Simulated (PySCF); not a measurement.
Gas-phase reaction: 2 vinylsilane + 4 CH = 2 H3SiCCH + C4H8 (trans-2-butene)

Method: PySCF energies (xtb for GFN2) plus ideal-gas RRHO corrections (1 bar). † marks an energy on the PBE0/def2-TZVP geometry and frequencies; other levels use their own. Open shells (unrestricted): CH (multiplicity 2, electronic degeneracy 4); the rest are closed-shell singlets. GFN2 has no spin-polarisation term. Spin-orbit splitting is ignored; it lowers the true energy and changes the entropy of CH. B3LYP is the form with VWN-RPA correlation. The harmonic model lacks anharmonicity and excited electronic states, which grow with temperature; levels with a mode under 35 cm⁻¹ are left out. Internal rotation in vinylsilane, C4H8 (trans-2-butene) is treated as a harmonic vibration of one conformer, which makes the entropy rough. Warning, spin contamination: CH (B3LYP/def2-TZVP†, BLYP/def2-TZVP†, PBE/def2-TZVP†, PBE0/def2-TZVP, r2SCAN/def2-TZVP†, ωB97M-V/def2-TZVP†).

```csv
level,"ΔE electronic, kJ","ΔH°(298 K), kJ","ΔS°(298 K), J/K","ΔG°(2500 K), kJ"
B3LYP/def2-TZVP†,-2139,-2065,-476,-852
BLYP/def2-TZVP†,-2137,-2064,-476,-850
GFN2-xTB,-2575,-2502,-475,-1293
PBE/def2-TZVP†,-2262,-2189,-476,-975
PBE0/def2-TZVP,-2212,-2139,-476,-925
r2SCAN/def2-TZVP†,-2199,-2126,-476,-912
ωB97M-V/def2-TZVP†,-2177,-2104,-476,-890
```
ΔH° is lowest at GFN2-xTB and highest at BLYP/def2-TZVP†. No reference value is set beside these.
